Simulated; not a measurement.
The structure below was handed to an optimiser as a first guess. C2Al3, start arrangement: square pyramid, atoms in the order C-C-Al-Al-Al.

```xyz
5

C      1.5062     0.0000    -0.3025
C      0.0000     1.5062    -0.3025
Al    -1.5062     0.0000    -0.3025
Al     0.0000    -1.5062    -0.3025
Al     0.0000     0.0000     1.2099
```
Charge 0, spin multiplicity 2.

Method: B3LYP (VWN5)-D3(BJ)/def2-TZVP, unrestricted as run.

After 18 energy evaluations the energy has fallen by 211.2 kcal/mol and the atoms rearrange to a network that is planar, 5 bonds (2 Al with 1 neighbour, 1 Al with 2 neighbours, 2 C with 3 neighbours). Against the start: No longer counted as bonds: Al3–Al4 (2.13 → 5.25 Å), Al3–Al5 (2.13 → 3.27 Å), Al4–Al5 (2.13 → 3.27 Å). Newly counted as bonds: C1–C2 (2.13 → 1.26 Å). The end point (C2v): minimum.

Final geometry:
```xyz
5

C      0.4606    -0.4436    -0.5185
C     -0.4249     0.4507    -0.5431
Al    -1.8358     1.8667    -0.3442
Al     1.8558    -1.8629    -0.2460
Al    -0.0557    -0.0108     1.6517
```

At the end point <S²> = 0.76. The multiplicity was held at 2; other spin states were not compared, and one may lie lower. Bonds are judged by distance (1.2 times the sum of covalent radii, 1.32 for bridging hydrogen, 1.5 where pieces are held stiffly; atoms across a flat four-ring of two O, N, S or halogen bridges, and doubly bridged s-block atoms, are not joined).
